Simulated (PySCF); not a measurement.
Gas-phase reaction: 3 (CH3)3SiH + 2 Si = 5 H2CSiH2 + C4H10 (n-butane)

Computed with PySCF (xtb for GFN2) and rigid-rotor harmonic-oscillator thermochemistry at 1 bar. S°(298 K) at PBE0/def2-TZVP differs from the NASA 1993 table for C4H10 (n-butane) (-9 J/mol/K); whether the harmonic model or the table's entry is off was not settled. † marks an energy on the PBE0/def2-TZVP geometry and frequencies; other levels use their own. 6-31G* has spherical d functions here. Open shells (unrestricted): Si (multiplicity 3, electronic degeneracy 9); the rest are closed-shell singlets. GFN2 has no spin-polarisation term. Spin-orbit splitting is ignored; it lowers the true energy and changes the entropy of Si. B3LYP is the form with VWN-RPA correlation. H2CSiH2: computed as isolated molecules; such fragments, hydroxides, amides, oligomers or adducts are transient or little studied in the gas. The harmonic model lacks anharmonicity and excited electronic states, which grow with temperature; levels with a mode under 35 cm⁻¹ are left out. Internal rotation in (CH3)3SiH, C4H10 (n-butane) is treated as a harmonic vibration of one conformer, which makes the entropy rough.

```tsv
level	ΔE electronic, kJ	ΔH°(298 K), kJ	ΔS°(298 K), J/K	ΔG°(800 K), kJ
B3LYP/def2-TZVP†	406	343	194	193
BLYP/def2-TZVP†	338	275	194	125
GFN2-xTB	-24	-107	190	-260
HF/6-31G*	731	669	190	522
HF/def2-TZVP†	663	600	194	450
PBE/def2-TZVP†	403	340	194	191
PBE0/def2-SVP†	490	427	194	277
r2SCAN/def2-TZVP†	453	390	194	240
LDA/def2-TZVP†	391	328	194	178
ωB97M-V/def2-TZVP†	467	404	194	254
ωB97X-V/def2-TZVP†	482	419	194	269
```
ΔH° is lowest at GFN2-xTB and highest at HF/6-31G*. No reference value is set beside these.
